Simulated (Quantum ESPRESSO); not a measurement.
# Quadrupole interaction in K₂ScTlF₆

```
CELL_PARAMETERS angstrom
      0.00000     4.67364     4.67364
      4.67364     0.00000     4.67364
      4.67364     4.67364     0.00000
ATOMIC_POSITIONS crystal
  K  0.75000 0.75000 0.75000
  K  0.25000 0.25000 0.25000
  Sc 0.00000 0.00000 0.00000
  Tl 0.50000 0.50000 0.50000
  F  0.78260 0.21740 0.21740
  F  0.21740 0.78260 0.78260
  F  0.21740 0.78260 0.21740
  F  0.78260 0.21740 0.78260
  F  0.21740 0.21740 0.78260
  F  0.78260 0.78260 0.21740
```
Geometry: a computed entry of the Materials Project; it was not checked against measured cells. It is K2ScTlF6 in Fm-3m; whether this form has been observed was not checked. Stability against distortions was not tested. The run has no spin polarisation.

Computed: field gradients by a PBE PAW density (pw.x of a modified build of Quantum ESPRESSO, JTH datasets) with the all-electron reconstruction of Petrilli and co-workers, 22.5 Ha, k-mesh 4×4×4 through Γ.

```csv
site,site symmetry,Vzz (10²¹ V/m²),η_Q,∣C_Q∣ (MHz)
"K (atoms 1, 2)",-43m,0,–,0 (³⁹K)
Sc (atom 3),m-3m,0,–,0 (⁴⁵Sc)
Tl (atom 4),m-3m,0,–,–
"F (atoms 5, 6, 7, 8, 9, 10)",4mm,2.37,0.00,–
```

Quadrupole moments taken as inputs (sizes, barn, from the tables of PySCF and pymatgen): ³⁹K 0.0585, ⁴⁵Sc 0.22.

Principal values are ordered |Vxx| ≤ |Vyy| ≤ |Vzz|, η = (Vxx − Vyy)/Vzz, and C_Q = eQVzz/h is given by its size. Cores are frozen. Against all-electron runs on small test molecules, this scheme's |Vzz| missed by −6 to +4 % (−29 % in KF) on F.
